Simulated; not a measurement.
Ge (diamond structure), cut as (100) film, 6 layers, dihydride, biaxial strain +2 %

Cell contents Ge6H4 (10 atoms). The cell is periodic, with vacuum round the object.

Calculation: PBE (plane waves to 420 eV, PAW).

k-points: Γ-centred 6×6×1 mesh; occupations: Fermi-Dirac, 0.020 eV; spin polarisation not allowed. Spin-orbit coupling is left out.

 The relaxation kept the symmetry of its start, so a lower minimum of less symmetry isn't excluded. The in-plane lattice is held at the strain named.

```json
{
  "electronic_character": "not metallic",
  "Kohn-Sham band gap": "1.33 eV",
  "character of the gap on the mesh and a band path of the cell's zone": "direct (the cell's symmetry is low, so an edge off the path may lie nearer)",
  "k-point of the valence-band top (reciprocal lattice units)": "(0.000, 0.000, 0.000)",
  "k-point of the conduction-band bottom (reciprocal lattice units)": "(0.000, 0.000, 0.000)",
  "depth_of_the_highest_filled_level_under_the_vacuum_level": "4.99 eV",
  "depth_of_the_lowest_empty_level_under_the_vacuum_level": "3.66 eV",
  "weight_of_the_highest_filled_level_on_the_outer_atoms_and_the_ending": "0.38",
  "weight_of_the_lowest_empty_level_on_the_outer_atoms_and_the_ending": "0.55",
  "electron_mass_at_the_zone_centre": "3.7 mₑ along the first reciprocal vector, 0.11 mₑ along the second reciprocal vector",
  "hole_mass_of_the_top_band_at_the_zone_centre": "5.3 mₑ along the first reciprocal vector, 0.097 mₑ along the second reciprocal vector",
  "excess energy per atom over the reference cells Ge2 and H2 (static energies, no zero-point motion)": "0.113 eV/atom",
  "excess_energy_per_area_of_one_face": "0.52 J/m²",
  "change_of_bonding_against_the_cut": "none",
  "number of neighbours within 2.985 Å (ending not counted)": "2 for 2 atoms, 4 for 4 atoms",
  "mean Ge-Ge distance (least to greatest)": "2.501 Å (2.487 to 2.512)",
  "cost_of_relaxation_and_final_run": "around 0.04 core-hours (rough)"
}
```
